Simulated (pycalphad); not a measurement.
**Phase fractions of Ti-43.04Mn (wt.%)**

Source of the numbers: pycalphad with the COST 507 light-alloy database (1999); pressure 1 atm. The data set is of 1999 and partly superseded. Amounts are mole fractions of atoms. Kinetics are ignored, which matters at the lower temperatures.

| T (°C) | LIQUID | BETA_TIMN | BCC_A2 | ALPHA_TIMN | HCP_A3 |
|---|---|---|---|---|---|
| 1237 | 1.000 | - | - | - | - |
| 1157 | - | 0.476 | 0.524 | - | - |
| 1077 | - | 0.508 | 0.492 | - | - |
| 997 | - | 0.536 | 0.464 | - | - |
| 917 | - | - | 0.404 | 0.596 | - |
| 837 | - | - | … | … | - |
| 757 | - | - | 0.358 | 0.642 | - |
| 677 | - | - | 0.340 | 0.660 | - |
| 597 | - | - | 0.323 | 0.677 | - |
| 517 | - | - | - | 0.793 | 0.207 |
| 437 | - | - | - | 0.793 | 0.207 |
| 357 | - | - | - | 0.794 | 0.206 |
| 277 | - | - | - | 0.794 | 0.206 |

**Question.** Fill in the missing entries.

**Answer.** 
- 837, BCC_A2: 0.379
- 837, ALPHA_TIMN: 0.621

Database names, with the compositions (at.%) that they take in these runs: BETA_TIMN: Mn 52 Ti 48; ALPHA_TIMN: Ti 50 Mn 50. BCC_A2 is bcc; HCP_A3 is hcp.
